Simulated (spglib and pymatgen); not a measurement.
CeNi₅ in P6/mmm

Space group P6/mmm (No. 191); a = b = 4.8412 Å, c = 3.9542 Å, α = β = 90.00°, γ = 120.00°

```tsv
atom	site	symmetry	x	y	z
Ce	1a	6/mmm	0.0000	0.0000	0.0000
Ni	3g	mmm	0.5000	0.5000	0.5000
Ni	2c	-6m2	0.3333	0.6667	0.0000
```

Problem. How many optical modes are there at Γ, of which symmetry, and which show in IR and Raman spectra?

Solution. Point group 6/mmm, 6 atoms in the primitive cell, 18 modes. Γ = B1g + E2g + 3A2u + B1u + B2u + 4E1u + E2u. Acoustic: A2u + E1u. IR active: 2A2u + 3E1u. Raman active: E2g. Silent: B1g + B1u + B2u + E2u. (Labels as in phonopy's character tables, standard setting.)

Problem. State what symmetry allows for the dielectric, piezoelectric and elastic tensors.

Solution. Point group: 6/mmm
Centre of inversion: yes
Chiral (Sohncke) group: no
Spontaneous polarisation: forbidden
Dielectric tensor: 2 independent; non-zero ε11, ε22, ε33
Piezoelectric tensor: all zero
Elastic tensor: 5 independent; non-zero C11, C12, C13, C22, C23, C33, C44, C55, C66

(Cartesian frame: a along x, b in the xy plane; Voigt indices.)

Structure: Materials Project mp-1910, relaxed with DFT. (spglib and pymatgen; tolerance 0.01 Å.)
